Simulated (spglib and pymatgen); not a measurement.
V6O13: one structure

Input:

```xyz
19
Lattice="5.9551 -1.8342 0.0000 5.9551 1.8342 0.0000 -1.8835 0.0000 9.9414" Properties=species:S:1:pos:R:3 pbc="T T T"
V      2.2514     0.0000     6.3231
V      7.7752     0.0000     3.6183
V      5.8046     0.0000     6.3247
V      4.2221     0.0000     3.6167
V      5.8263     0.0000     9.9288
V      4.2004     0.0000     0.0126
O      5.7982     0.0000     7.9915
O      4.2285     0.0000     1.9499
O      2.3414     0.0000     7.9768
O      7.6853     0.0000     1.9646
O      4.0877     0.0000     5.8775
O      5.9390     0.0000     4.0638
O      0.2842     0.0000     6.1025
O      9.7425     0.0000     3.8389
O      2.1957     0.0000     4.0482
O      7.8310     0.0000     5.8932
O      5.9551     0.0000     0.0000
O      2.1453     0.0000     0.0057
O      7.8814     0.0000     9.9357
```

Question: Determine the space group and list the independent atoms.

Answer: Monoclinic, point group 2/m, Pearson symbol mS38; the primitive cell holds 19 atoms. Sites, in one of the equivalent choices of origin:

Space group C2/m (No. 12); a = 11.9102 Å, b = 3.6685 Å, c = 10.1182 Å, α = γ = 90.00°, β = 100.73°

```
atom  site  symmetry       x       y       z
----  ----  --------  ------  ------  ------
V       4i         m  0.2896  0.0000  0.6360
V       4i         m  0.4120  0.0000  0.3638
V       4i         m  0.3529  0.0000  0.0013
O       4i         m  0.3861  0.0000  0.1961
O       4i         m  0.1765  0.5000  0.1976
O       4i         m  0.0633  0.5000  0.4088
O       4i         m  0.1209  0.0000  0.6139
O       4i         m  0.2488  0.0000  0.4072
O       2b       2/m  0.0000  0.5000  0.0000
O       4i         m  0.1802  0.0000  0.0006
```

The structure is the DFT-relaxed one (GGA, GGA+U or r2SCAN) of Materials Project entry mp-18896. Analysis: spglib and pymatgen, 0.01 Å.
